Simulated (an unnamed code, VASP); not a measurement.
# GaP in two plane-wave programs

Wanted: the spread between two codes on one cell, functional and k mesh.

Program: the unnamed code. Level of theory: plane waves, with VASP 6.6.1 beside it; band structure at PBE. Results are calculated unless marked as measured.

### 1. The starting structure

The structure is cubic, space group F-43m (No. 216). The conventional cell has a = 5.451 Å, b = 5.451 Å, c = 5.451 Å, α = 90.00°, β = 90.00°, γ = 90.00°. Ga has 4 P at 2.36 Å nearest. Nearest to P lie 4 Ga at 2.36 Å. Farther neighbours are not listed.

### 2. The unnamed code: band structure, PBE

The unnamed code runs on its default PAW (the set named soft_2) files.

Levels along a path test the potential and the projectors away from the mesh points.

The input, input.yaml:

```yaml
crystal:
  lattice:
    - [0.0, 2.72525, 2.72525]
    - [2.72525, 0.0, 2.72525]
    - [2.72525, 2.72525, 0.0]
  atoms:
    - { symbol: Ga, position: [0.0, 0.0, 0.0] }
    - { symbol: P, position: [0.25, 0.25, 0.25] }
hamiltonian:
  xc: pbe
  pseudopotentials: { kind: paw }
kpoints:
  mp_grid: { grid: [6, 6, 6] }
  band_path:
    path:
      - [0.0, 0.0, 0.0]
      - [0.18182, 0.0, 0.18182]
      - [0.36364, 0.0, 0.36364]
      - [0.40909, 0.0, 0.40909]
      - [0.5, 0.0, 0.5]
      - [0.5, 0.09091, 0.59091]
      - [0.5, 0.18182, 0.68182]
      - [0.5, 0.25, 0.75]
      - [0.45455, 0.29545, 0.75]
      - [0.40909, 0.34091, 0.75]
      - [0.375, 0.375, 0.75]
      - [0.20455, 0.20455, 0.40909]
      - [0.06818, 0.06818, 0.13636]
      - [0.04545, 0.04545, 0.04545]
      - [0.22727, 0.22727, 0.22727]
      - [0.40909, 0.40909, 0.40909]
      - [0.51136, 0.47727, 0.51136]
      - [0.55682, 0.38636, 0.55682]
      - [0.60227, 0.29545, 0.60227]
      - [0.61364, 0.25, 0.63636]
      - [0.56818, 0.25, 0.68182]
      - [0.51136, 0.25, 0.73864]
      - [0.5, 0.29545, 0.70455]
      - [0.5, 0.38636, 0.61364]
      - [0.5, 0.47727, 0.52273]
      - [0.47727, 0.47727, 0.54545]
      - [0.43182, 0.43182, 0.63636]
      - [0.38636, 0.38636, 0.72727]
      - [0.60227, 0.20455, 0.60227]
      - [0.55682, 0.11364, 0.55682]
      - [0.5, 0.0, 0.5]
    npoints: 1
scf:
  occupations: { method: gaussian, width: 0.01 }
  n_extra_bands: 7
output:
  forces: true
  stress: true
  eigenvalues: true
```

Launch:

```bash
$ dft run input.yaml --threads 2 --pin off --max-ram 4608MiB --backend cpu --events-out ev --progress --plain --runs-dir out
```

Numbers of over 12 decimals in the logs are rounded to 6 here.

Log:

```text
scf.n_extra_bands = 7 over 9 filled bands (N_el = 18.0): the run solves 16 bands
Engine: dft, aarch64-unknown-linux-gnu
Pseudopotentials: kind: paw
Pseudopotential: Ga, paw, valence charge 13, recommended cutoff 420 eV (normal), Ga.paw
Pseudopotential: P, paw, valence charge 5, recommended cutoff 420 eV (normal), P.paw
Functional definition: PBE
  parameter kappa = 0.804
  parameter beta = 0.066725
  exchange = pbe_x(kappa = kappa, mu = beta*pi^2/3)
  correlation = pbe_c(beta = beta)
Crystal: 2 atoms, lattice volume = 40.481 Å³
Basis set: ecut = 420 eV, 749 PW (Γ), exchange–correlation on 54×54×54 points (8 copies of the dense FFT grid, shifted against one another)
Bands: 16, of which v1, the nominal top of the filled ones, is band 9 counted from 1 (8 counted from 0)
Symmetry: 24 space group operations
Space group: F-43m (ITA 216), of the structure as read, at distance tolerance 3.4e-5 Å
k-points: 16 of 216 (time reversal used)
Non-local potential: Ga, projectors of the file, l = 0: 2, l = 1: 2, l = 2: 3, l = 3: 1
Non-local potential: P, projectors of the file, l = 0: 2, l = 1: 2, l = 2: 2
PAW form: soft (Blöchl's): semilocal exchange-correlation on the pseudo side does not see the compensation charge
PAW one-centre angular grid: Ga, 590 points (default); XC on 64 Gauss nodes
PAW one-centre angular grid: P, 110 points (default); XC on 64 Gauss nodes
Initial density: superposition of atomic densities (neutral atoms: chi_scale 0, normalization atom), corrected by the library's trained network
Initial wavefunctions: pseudopotential atomic-orbital guess
Functional: x = pbe(κ = 0.804, μ = 0.219515), c = pbe(β = 0.066725)
SCF iter   1: F=—  HF=-4539.534938 eV  |F-HF|=—  |Δ(HF+E_count)|=         —  Δρ=1.74e-3  dr2=1.09e-3  ethr=1.77e-3  ⟨swp⟩=6.6  Hψ=1705  notcnv=0
preconditioner: auto → none  [insulator: Δε(μ)=1.644 eV  Ē_g=18.024 eV  σ=0.010 eV  W_gap=1.00  n_scr=14 (ndim 8)  ℏωp=24.8 eV  f_vac=0.011  D(μ)=0.00/eV (n_scr^D=0)  ε∞_Penn≈2.9]
SCF iter   2: F=—  HF=-4539.534533 eV  |F-HF|=—  |Δ(HF+E_count)|=   4.05e-4  Δρ=1.64e-3  dr2=6.88e-4  ethr=6.07e-6  ⟨swp⟩=2.9  Hψ=667  notcnv=0  defer=38
SCF iter   3: F=—  HF=-4539.534164 eV  |F-HF|=—  |Δ(HF+E_count)|=   3.69e-4  Δρ=6.97e-4  dr2=1.23e-4  ethr=3.82e-6  ⟨swp⟩=2.0  Hψ=436  notcnv=0  defer=38
SCF iter   4: F=—  HF=-4539.534194 eV  |F-HF|=—  |Δ(HF+E_count)|=   3.03e-5  Δρ=3.19e-4  dr2=2.04e-5  ethr=6.84e-7  ⟨swp⟩=2.0  Hψ=436  notcnv=0  defer=38
SCF iter   5: F=—  HF=-4539.534185 eV  |F-HF|=—  |Δ(HF+E_count)|=   8.97e-6  Δρ=9.99e-5  dr2=2.85e-6  ethr=1.13e-7  ⟨swp⟩=2.1  Hψ=329  notcnv=0  defer=38
SCF iter   6: F=—  HF=-4539.534185 eV  |F-HF|=—  |Δ(HF+E_count)|=   2.38e-7  Δρ=6.32e-5  dr2=7.96e-7  ethr=1.59e-8  ⟨swp⟩=2.9  Hψ=372  notcnv=0  defer=38
SCF iter   7: F=-4539.534185 eV  HF=-4539.534185 eV  |F-HF|=5.46e-8  |Δ(HF+E_count)|=   2.79e-7  Δρ=1.56e-5  dr2=4.56e-8  ethr=5.56e-10  ⟨swp⟩=8.1  Hψ=1493  notcnv=0
SCF 1 converged in 7 iterations: F = -4539.534185 eV  dr2 = 4.56e-8
  greatest PAW one-centre occupation: 0.994 electrons in one spin orbital (limit 2), on the Ga atom at site 0 (counted from 0), in its partial waves of l = 2
NSCF: frozen V_eff on 31 k-points
SCF converged after 7 iterations
Free energy (F): -4539.534185 eV
Harris-Foulkes:  -4539.534185 eV  (|F-HF|=5.46e-8)
Internal energy: -4539.534185 eV  (E = F + TS)
E sigma→0 (E₀):  -4539.534185 eV
Fermi energy:    7.917742 eV
--- Per-component energies (eV) ---
  E_band       = -58.178679
  E_kinetic    = 186.372435
  E_local      = -2200.551030  (includes V_loc(G=0)·N_el)
  E_nonlocal   = 458.867589
  E_hartree    = 1017.624293
  E_xc         = -130.788733
  E_vxc        = -119.043468  (∫ρ·V_xc dr)
  E_paw        = -2558.413690  (= ΣΔE_a)
  E_vpaw       = -419.060233  (= ΣTr[D̂ρ^β])
  E_aug_tail   = -0.000104  (compensation charges beyond the density's cutoff)
  E_ewald      = -1312.644944
  E_smearing   = -0.000000  (= −TS)
  E_closure    = 0.000000  (closes the sum)
  Σ components = -4539.534185   (vs F -4539.534185, Δ=0.00e0)
--- Forces (eV/Å), atoms counted from 1 ---
  atom   1  Ga     0.00000000    -0.00000000    -0.00000000
  atom   2  P     -0.00000000     0.00000000     0.00000000
  max |Σ_I F_I| component: 1.67e-16 eV/Å
--- Stress (GPa, compression-positive) ---
        2.531885       0.000000      -0.000000
       -0.000000       2.531885       0.000000
       -0.000000       0.000000       2.531885
  P = ⅓ Tr σ = 2.5319 GPa (25.319 kbar)
--- Band table (eV; the first three rows and the last of 16) ---
  k-point 0: bands = [... 5 lower, -5.4013, 7.0923, 7.0923, 7.0923, 8.9192, 10.9730, 10.9730, 10.9730, ... 3 higher]
  k-point 1: bands = [... 5 lower, -5.0450, 4.7046, 6.7210, 6.7210, 9.5047, 11.5213, 11.5213, 12.1169, ... 3 higher]
  k-point 2: bands = [... 5 lower, -4.0976, 1.8834, 6.1848, 6.1848, 8.9896, 11.8980, 11.8980, 14.6886, ... 3 higher]
  k-point 15: bands = [... 5 lower, -2.3653, 0.4835, 3.7157, 3.8281, 10.5677, 10.7368, 14.6373, 14.6610, ... 3 higher]
```

It took 1.8 s on 2 threads of Arm Neoverse V2, shared host; peak memory 0.27 GiB; 2.8 s of CPU time.

### 3. VASP: band structure, PBE

The same cell, functional, mesh and smearing now go to VASP, with its own data sets and cutoff.

Lines of VASP's logs that name or quote its potential files are left out.

The input, INCAR:

```
SYSTEM = GaP
PREC = Accurate
ENCUT = 430
EDIFF = 1E-08
NELM = 100
ISMEAR = 0
SIGMA = 0.01
LREAL = .FALSE.
ALGO = Normal
GGA = PE
NBANDS = 15
LORBIT = 11
LWAVE = .TRUE.
LCHARG = .FALSE.
KPAR = 8
```

The input, POSCAR:

```
GaP
1.0
    0.0000000000      2.7252500000      2.7252500000
    2.7252500000      0.0000000000      2.7252500000
    2.7252500000      2.7252500000      0.0000000000
Ga P
1 1
Direct
    0.0000000000      0.0000000000      0.0000000000
    0.2500000000      0.2500000000      0.2500000000
```

The input, KPOINTS:

```
Automatic mesh
0
Gamma
6 6 6
0 0 0
```

The input, KPOINTS_OPT:

```
Line mode
12
Line-mode
Reciprocal
  0.00000000   0.00000000   0.00000000 GAMMA
  0.50000000   0.00000000   0.50000000 X

  0.50000000   0.00000000   0.50000000 X
  0.50000000   0.25000000   0.75000000 W

  0.50000000   0.25000000   0.75000000 W
  0.37500000   0.37500000   0.75000000 K

  0.37500000   0.37500000   0.75000000 K
  0.00000000   0.00000000   0.00000000 GAMMA

  0.00000000   0.00000000   0.00000000 GAMMA
  0.50000000   0.50000000   0.50000000 L

  0.50000000   0.50000000   0.50000000 L
  0.62500000   0.25000000   0.62500000 U

  0.62500000   0.25000000   0.62500000 U
  0.50000000   0.25000000   0.75000000 W

  0.50000000   0.25000000   0.75000000 W
  0.50000000   0.50000000   0.50000000 L

  0.50000000   0.50000000   0.50000000 L
  0.37500000   0.37500000   0.75000000 K

  0.62500000   0.25000000   0.62500000 U
  0.50000000   0.00000000   0.50000000 X
```

PAW data sets: Ga_d_GW and P_GW (PBE family, release 64).

Launch:

```bash
$ mpirun -np 8 vasp_std
```

Log:

```text
[banner, memory and clock lines left out]
running    8 mpi-ranks, on    1 nodes
 distrk:  each k-point on    1 cores,    8 groups
 distr:  one band on    1 cores,    1 groups

 POSCAR found type information on POSCAR GaP
 POSCAR found :  2 types and       2 ions
|                                                                             |
|           W    W    AA    RRRRR   N    N  II  N    N   GGGG   !!!           |
|           W    W   A  A   R    R  NN   N  II  NN   N  G    G  !!!           |
|           W    W  A    A  R    R  N N  N  II  N N  N  G       !!!           |
|           W WW W  AAAAAA  RRRRR   N  N N  II  N  N N  G  GGG   !            |
|           WW  WW  A    A  R   R   N   NN  II  N   NN  G    G                |
|           W    W  A    A  R    R  N    N  II  N    N   GGGG   !!!           |
|                                                                             |
|     For optimal performance we recommend to set                             |
|       NCORE = 2 up to number-of-cores-per-socket                            |
|     NCORE specifies how many cores store one orbital (NPAR=cpu/NCORE).      |
|     This setting can greatly improve the performance of VASP for DFT.       |
|     The default, NCORE=1 might be grossly inefficient on modern             |
|     multi-core architectures or massively parallel machines. Do your        |
|     Unfortunately you need to use the default for GW and RPA                |
|     calculations (for HF NCORE is supported but not extensively tested      |
|     yet).                                                                   |
|                                                                             |

 LDA part: xc-table for (Slater+PW92), standard interpolation
 POSCAR, INCAR and KPOINTS ok, starting setup
 FFT: planning ... GRIDC
 FFT: planning ... GRID_SOFT
 FFT: planning ... GRID
 WAVECAR not read
 entering main loop
       N       E                     dE             d eps       ncg     rms          rms(c)
DAV:   1     0.119105920475E+03    0.11911E+03   -0.93907E+03   504   0.134E+03
DAV:   2     0.854297588745E+00   -0.11825E+03   -0.11326E+03   529   0.339E+02
DAV:   3    -0.899851466746E+01   -0.98528E+01   -0.97679E+01   691   0.118E+02
DAV:   4    -0.936168862427E+01   -0.36317E+00   -0.36307E+00   699   0.232E+01
DAV:   5    -0.936751715373E+01   -0.58285E-02   -0.58284E-02   724   0.202E+00    0.480E+00
DAV:   6    -0.911153671532E+01    0.25598E+00   -0.46038E-01   748   0.144E+01    0.272E+00
DAV:   7    -0.908081065650E+01    0.30726E-01   -0.10057E-01   677   0.283E+00    0.101E+00
DAV:   8    -0.908109545465E+01   -0.28480E-03   -0.81796E-03   611   0.690E-01    0.149E-01
DAV:   9    -0.908144846261E+01   -0.35301E-03   -0.10694E-03   637   0.316E-01    0.481E-02
DAV:  10    -0.908160706890E+01   -0.15861E-03   -0.18918E-04   624   0.118E-01    0.113E-02
DAV:  11    -0.908161874955E+01   -0.11681E-04   -0.21014E-05   760   0.481E-02    0.301E-03
DAV:  12    -0.908161938939E+01   -0.63984E-06   -0.13615E-06   600   0.946E-03    0.387E-04
DAV:  13    -0.908161938167E+01    0.77175E-08   -0.34830E-08   688   0.139E-03
   1 F= -.90816194E+01 E0= -.90816194E+01  d E =-.129102E-35
 Start KPOINTS_OPT (optional k-point list driver)
k-point batch [1-16\120]
       N       E                     dE             ncg
DAV:   1     0.561090592584E+03   -0.54229E+04      488
DAV:   2    -0.150204886150E+04   -0.20631E+04      529
DAV:   3    -0.166145433212E+04   -0.15941E+03      676
DAV:   4    -0.166674254800E+04   -0.52882E+01      719
DAV:   5    -0.166692082688E+04   -0.17828E+00      720
DAV:   6    -0.166692321862E+04   -0.23917E-02      742
DAV:   7    -0.166692333164E+04   -0.11303E-03      740
DAV:   8    -0.166692333302E+04   -0.13743E-05      745
DAV:   9    -0.166692333306E+04   -0.44782E-07      669
DAV:  10    -0.166692333306E+04   -0.15384E-08      520
[...]
k-point batch [113-120\120]
       N       E                     dE             ncg
DAV:   1     0.504224371646E+04   -0.47372E+04      264
DAV:   2     0.413659023365E+04   -0.90565E+03      268
DAV:   3     0.406222284059E+04   -0.74367E+02      338
DAV:   4     0.405960952069E+04   -0.26133E+01      405
DAV:   5     0.405959114980E+04   -0.18371E-01      317
DAV:   6     0.405959016094E+04   -0.98886E-03      411
DAV:   7     0.405959015224E+04   -0.86932E-05      363
DAV:   8     0.405959015196E+04   -0.27959E-06      388
DAV:   9     0.405959015195E+04   -0.91272E-08      323
 writing wavefunctions
```

From OUTCAR (step 3):

```text
ion  position               nearest neighbor table
   1  0.000  0.000  0.000-   2 2.36   2 2.36   2 2.36   2 2.36
   2  0.250  0.250  0.250-   1 2.36   1 2.36   1 2.36   1 2.36

  LATTYP: Found a face centered cubic cell.
 ALAT       =     5.4505000000

 Subroutine GETGRP returns: Found 24 space group operations
 (whereof 24 operations were pure point group operations)

The static configuration has the point symmetry T_d .

 Found     16 irreducible k-points:

   k-points           NKPTS =     16   k-points in BZ     NKDIM =     16   number of bands    NBANDS=     15

   dimension x,y,z NGX =    28 NGY =   28 NGZ =   28
   dimension x,y,z NGXF=    56 NGYF=   56 NGZF=   56

   ENCUT  =  430.0 eV  31.60 Ry    5.62 a.u.   6.52  6.52  6.52*2*pi/ulx,y,z

   NELECT =      18.0000    total number of electrons

 k-points in reciprocal lattice and weights: Automatic mesh
   0.00000000  0.00000000  0.00000000       0.005
   0.16666667  0.00000000  0.00000000       0.037
   0.33333333  0.00000000  0.00000000       0.037
   0.50000000  0.00000000  0.00000000       0.019
   0.16666667  0.16666667  0.00000000       0.028
   0.33333333  0.16666667  0.00000000       0.111
   0.50000000  0.16666667  0.00000000       0.111
  -0.33333333  0.16666667  0.00000000       0.111
  -0.16666667  0.16666667  0.00000000       0.056
[...]
-0.33333333  0.33333333  0.16666667       0.111
  -0.33333333  0.50000000  0.16666667       0.056

 average (electrostatic) potential at core
       1 -65.6672       2 -74.8220

 E-fermi :   4.4506

 k-point     1 :       0.0000    0.0000    0.0000
  band No.  band energies     occupation
    ...
      5     -10.0903      2.00000
      6      -8.1293      2.00000
      7       4.3650      2.00000
      8       4.3650      2.00000
      9       4.3650      2.00000
     10       6.1861      0.00000
     11       8.2450      0.00000
     12       8.2450      0.00000
     13       8.2450      0.00000
     14      13.1806      0.00000
    ...

 k-point     2 :       0.1667    0.0000    0.0000
  band No.  band energies     occupation
    ...
      5     -10.0901      2.00000
      6      -7.7733      2.00000
      7       1.9759      2.00000
      8       3.9940      2.00000
      9       3.9940      2.00000
     10       6.7746      0.00000
     11       8.7936      0.00000
     12       8.7936      0.00000
     13       9.3895      0.00000
     14      13.2909      0.00000
    ...

 k-point     3 :       0.3333    0.0000    0.0000
  band No.  band energies     occupation
    ...
      5     -10.0867      2.00000
      6      -6.8267      2.00000
      7      -0.8448      2.00000
      8       3.4580      2.00000
      9       3.4580      2.00000
     10       6.2599      0.00000
     11       9.1700      0.00000
     12       9.1700      0.00000
     13      11.9614      0.00000
     14      13.9680      0.00000
    ...

  Total        0.6270759      0.6270759      0.6270759      0.0000000      0.0000000      0.0000000
  in kB       24.8188481     24.8188481     24.8188481      0.0000000      0.0000000      0.0000000
  external PRESSURE =      24.8188481 kB  Pullay stress =       0.0000000 kB

  energy-cutoff  :      430.00
  volume of cell :       40.48
      direct lattice vectors                 reciprocal lattice vectors
     0.000000000  2.725250000  2.725250000    -0.183469406  0.183469406  0.183469406
     2.725250000  0.000000000  2.725250000     0.183469406 -0.183469406  0.183469406
     2.725250000  2.725250000  0.000000000     0.183469406  0.183469406 -0.183469406

 POSITION                                       TOTAL-FORCE (eV/Angst)
 -----------------------------------------------------------------------------------
      0.00000      0.00000      0.00000         0.000000      0.000000      0.000000
      1.36262      1.36262      1.36262        -0.000000     -0.000000     -0.000000
 -----------------------------------------------------------------------------------
    total drift:                                0.000011      0.000011      0.000011

  FREE ENERGIE OF THE ION-ELECTRON SYSTEM (eV)
  ---------------------------------------------------
  free  energy   TOTEN  =        -9.0816193817 eV

  energy  without entropy=       -9.0816193817  energy(sigma->0) =       -9.08161938

 total charge
# of ion       s       p       d       tot
------------------------------------------
    1        0.853   0.849   9.965  11.667
    2        1.121   1.728   0.047   2.896
--------------------------------------------------
tot          1.975   2.577  10.011  14.563

[... 3 further parts left out ...]
```

The run ends at a pressure of 2.48 GPa.

### 4. Comparison

Known differences besides the PAW data sets themselves: the cutoff is 420 eV in the unnamed code and 430 eV in VASP; VASP leaves aspherical gradient terms in its spheres out (LASPH is not set), the unnamed code keeps them. Total energies have different zeros and are not compared.

Both answers:

| quantity | unnamed code | VASP | difference |
| --- | --- | --- | --- |
| gap over the path points (eV) | 1.593 | 1.591 | +0.002 |

Levels at points of the path, from each program's valence-band top (eV; 3 filled, then empty):

| k (reciprocal lattice) | unnamed code | VASP |
| --- | --- | --- |
| 0.000 0.000 0.000 | 0.00 0.00 0.00 1.83 3.88 3.88 | 0.00 0.00 0.00 1.82 3.88 3.88 |
| 0.182 0.000 0.182 | -2.51 -1.13 -1.13 2.66 3.88 5.64 | -2.52 -1.13 -1.13 2.66 3.88 5.64 |
| 0.364 0.000 0.364 | -5.49 -2.38 -2.38 1.66 2.62 8.72 | -5.49 -2.38 -2.38 1.66 2.62 8.73 |
| 0.409 0.000 0.409 | -6.11 -2.55 -2.55 1.59 2.25 9.52 | -6.11 -2.55 -2.55 1.59 2.24 9.52 |
| 0.500 0.000 0.500 | -6.76 -2.69 -2.69 1.65 1.82 10.57 | -6.76 -2.69 -2.69 1.65 1.82 10.57 |
| 0.500 0.091 0.591 | -6.70 -2.98 -2.94 2.28 2.45 9.23 | -6.70 -2.98 -2.94 2.27 2.45 9.24 |
| 0.500 0.182 0.682 | -6.59 -3.44 -3.31 3.75 3.92 7.21 | -6.59 -3.44 -3.31 3.75 3.92 7.21 |
| 0.500 0.250 0.750 | -6.55 -3.58 -3.42 4.70 4.86 6.10 | -6.55 -3.58 -3.42 4.70 4.86 6.10 |
| 0.455 0.295 0.750 | -6.54 -3.76 -3.03 3.66 4.88 6.60 | -6.54 -3.76 -3.03 3.65 4.88 6.60 |
| 0.409 0.341 0.750 | -6.55 -3.90 -2.45 2.51 4.82 7.62 | -6.54 -3.90 -2.45 2.51 4.82 7.62 |

Among the levels compared (up to four filled and three empty ones at each point), filled levels agree within 2 meV and empty ones within 6 meV.

### 5. What came out

- difference in gap over the path points (band structure, PBE): 0.0022 eV

What this shows: The difference in gap over the path points is 0.0022 eV (band structure, PBE), within the 0.08 eV picked in this series as the mark of a large difference. Differences of this kind measure data sets and numerical settings, not the functional's error against experiment.

[Lines on the potential files, build, host, timing and source positions are cut from VASP's logs without a mark.]

[Logs are printed without paths, hosts, clocks, repeated set-up lines and the standing remarks that a program may print on its own settings, such as how far it seeks lower states.]

[Hosts, paths, dates, database ids (printed as entryN), source tags and the programs' standing remarks are cut or masked in the printed files.]
